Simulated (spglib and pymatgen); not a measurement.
Space group C2/c (No. 15); a = 7.0625 Å, b = 10.9020 Å, c = 5.0901 Å, α = 90.00°, β = 132.08°, γ = 90.00°

```
atom  site  symmetry       x       y       z
----  ----  --------  ------  ------  ------
Er      4e         2  0.0000  0.3717  0.2500
Nb      4e         2  0.0000  0.1092  0.7500
O       8f         1  0.2503  0.0317  0.2092
O       8f         1  0.3343  0.2874  0.3366
```

Task: List the spots of the zero-order Laue zone for the beam along [110].

Result: one of each Friedel pair, out to 0.85 1/Å (kinematic intensities, thin crystal, no double diffraction; above 0.5 % of the strongest):

```tsv
hkl	g (1/Å)	d (Å)	I (%)
1 -1 -1	0.217	4.603	2.0
2 -2 -1	0.338	2.963	100
2 -2 -2	0.434	2.302	0.5
1 -1 -2	0.436	2.296	2.5
3 -3 -1	0.520	1.923	1.1
3 -3 -2	0.527	1.899	8.1
002	0.529	1.889	89
2 -2 1	0.620	1.612	44
3 -3 0	0.635	1.575	5.5
2 -2 -3	0.635	1.574	33
4 -4 -2	0.675	1.481	17
1 -1 -3	0.687	1.455	3.4
4 -4 -3	0.732	1.367	1.0
3 -3 1	0.822	1.216	0.6
3 -3 -4	0.844	1.185	2.1
4 -4 0	0.847	1.181	15
```

Structure: Materials Project mp-5370, relaxed with DFT. Worked out with spglib and pymatgen to 0.01 Å.
